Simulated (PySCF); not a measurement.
Gas-phase reaction: 5 C2F6 + 2 C = 6 C2F5

Energies from PySCF, thermal terms from the rigid-rotor harmonic-oscillator model, ideal gas at 1 bar. † marks an energy on the PBE0/def2-TZVP geometry and frequencies; other levels use their own. CCSD(T) freezes the core. 6-31G* has spherical d functions here. Open shells (unrestricted): C (multiplicity 3, electronic degeneracy 9), C2F5 (multiplicity 2); the rest are closed-shell singlets. Spin-orbit splitting is ignored; it lowers the true energy and changes the entropy of C. C2F5: computed as isolated molecules; such fragments, hydroxides, amides, oligomers or adducts are transient or little studied in the gas. CCSD(T) isn't extrapolated to the basis-set limit. The harmonic model lacks anharmonicity and excited electronic states, which grow with temperature; levels with a mode under 35 cm⁻¹ are left out. Internal rotation in C2F6, C2F5 is treated as a harmonic vibration of one conformer, which makes the entropy rough.

ΔH° and ΔS° at 298 K: CCSD(T)/def2-SVP† -45 kJ, 69 J/K; HF/6-31G* 17 kJ, 72 J/K; HF/def2-TZVP† -44 kJ, 69 J/K.

With the heat capacities included, give log10 K (1 bar) at 1000, 1400, 1600, 1800, 2500 K from CCSD(T)/def2-SVP†, HF/6-31G*, HF/def2-TZVP†.


```tsv
T (K)	CCSD(T)/def2-SVP†	HF/6-31G*	HF/def2-TZVP†
1000	5.7	2.6	5.6
1400	4.9	2.8	4.8
1600	4.6	2.8	4.6
1800	4.4	2.8	4.4
2500	3.9	2.8	3.9
```
